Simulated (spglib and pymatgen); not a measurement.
Space group Imma (No. 74); a = 5.1449 Å, b = 5.3593 Å, c = 7.3254 Å, α = β = γ = 90.00°

```csv
atom,site,symmetry,x,y,z
Er,4e,mm2,0.0000,0.2500,0.1257
Fe,4d,.2/m.,0.2500,0.2500,0.7500
Ru,4b,2/m..,0.0000,0.0000,0.5000
```

Problem. List the strongest reflections for Cu Kα radiation (λ = 1.54184 Å).

Solution. Simulated powder pattern, Cu Kα, λ = 1.54184 Å (kinematic, ideal powder, no thermal factors, no anomalous dispersion; the 30 strongest lines at most, above 1 %, up to 2θ = 90°):

```csv
2θ (°),d (Å),I/Imax (%),hkl
20.53,4.325,18,(011)
33.44,2.680,13,(020)
34.40,2.607,86,(112)
34.88,2.572,33,(200)
39.88,2.261,100,(121)
40.60,2.222,30,(013)
40.81,2.211,61,(211)
40.91,2.206,47,(103)
41.77,2.163,23,(022)
42.96,2.105,21,(202)
60.39,1.533,17,(132)
61.31,1.512,13,(024)
62.23,1.492,16,(312)
64.65,1.442,7.4,(033)
64.80,1.439,15,(231)
65.91,1.417,22,(321)
66.12,1.413,7.2,(015)
66.34,1.409,11,(105)
66.64,1.403,11,(303)
70.25,1.340,10.0,(040)
72.52,1.303,36,(224)
73.65,1.286,8.7,(400)
80.90,1.188,6.1,(240)
82.25,1.172,7.3,(332)
83.32,1.160,7.1,(116)
84.63,1.145,12,(143)
86.01,1.130,5.1,(242)
87.59,1.114,5.2,(305)
87.66,1.113,6.4,(413)
88.43,1.105,5.0,(422)
```

Structure: Materials Project mp-1225543, relaxed with DFT. By spglib and pymatgen, symprec 0.01 Å.
